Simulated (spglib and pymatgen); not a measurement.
## LaPt in Cmcm

Space group Cmcm (No. 63); a = 3.985 Å, b = 11.166 Å, c = 4.546 Å, α = 90.00°, β = 90.00°, γ = 90.00°

```tsv
atom	site	symmetry	x	y	z
La	4c	m2m	0.0000	0.1356	0.7500
Pt	4c	m2m	0.0000	0.5912	0.2500
```

**Question.** How many optical modes are there at Γ, of which symmetry, and which show in IR and Raman spectra?

**Answer.** Point group mmm, 4 atoms in the primitive cell, 12 modes. Γ = 2Ag + 2B1g + 2B3g + 2B1u + 2B2u + 2B3u. Acoustic: B1u + B2u + B3u. IR active: B1u + B2u + B3u. Raman active: 2Ag + 2B1g + 2B3g. Silent: none. (Labels as in phonopy's character tables, standard setting.)

Coordinates from mp-1002104 of the Materials Project (computed, not measured). Analysis: spglib and pymatgen, 0.01 Å.
